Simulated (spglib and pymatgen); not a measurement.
## WO3: one structure

```yaml
crystal:
  lattice:
    - [7.58915, 0.00000, 0.00000]
    - [0.00000, 7.58915, 0.00000]
    - [0.00000, 0.00000, 3.88593]
  atoms:
    - { symbol: W, position: [0.73260, 0.23260, 0.05514] }
    - { symbol: W, position: [0.23260, 0.26740, 0.94486] }
    - { symbol: W, position: [0.26740, 0.76740, 0.05514] }
    - { symbol: W, position: [0.76740, 0.73260, 0.94486] }
    - { symbol: O, position: [0.74530, 0.24530, 0.51099] }
    - { symbol: O, position: [0.24530, 0.25470, 0.48901] }
    - { symbol: O, position: [0.25470, 0.75470, 0.51099] }
    - { symbol: O, position: [0.75470, 0.74530, 0.48901] }
    - { symbol: O, position: [0.25080, 0.00514, 0.00479] }
    - { symbol: O, position: [0.00514, 0.74920, 0.99521] }
    - { symbol: O, position: [0.74920, 0.99486, 0.00479] }
    - { symbol: O, position: [0.99486, 0.25080, 0.99521] }
    - { symbol: O, position: [0.75080, 0.49486, 0.99521] }
    - { symbol: O, position: [0.50514, 0.75080, 0.00479] }
    - { symbol: O, position: [0.24920, 0.50514, 0.99521] }
    - { symbol: O, position: [0.49486, 0.24920, 0.00479] }
```

### Question
Write the same structure as an XYZ file.

### Answer

```xyz
16
Lattice="7.5892 0.0000 0.0000 0.0000 7.5892 0.0000 0.0000 0.0000 3.8859" Properties=species:S:1:pos:R:3 pbc="T T T"
W      5.5598     1.7652     0.2143
W      1.7652     2.0293     3.6717
W      2.0293     5.8239     0.2143
W      5.8239     5.5598     3.6717
O      5.6562     1.8616     1.9857
O      1.8616     1.9330     1.9003
O      1.9330     5.7275     1.9857
O      5.7275     5.6562     1.9003
O      1.9034     0.0390     0.0186
O      0.0390     5.6858     3.8673
O      5.6858     7.5501     0.0186
O      7.5501     1.9034     3.8673
O      5.6979     3.7556     3.8673
O      3.8336     5.6979     0.0186
O      1.8912     3.8336     3.8673
O      3.7556     1.8912     0.0186
```

Coordinates from mp-559122 of the Materials Project (computed, not measured). By spglib and pymatgen, symprec 0.01 Å.
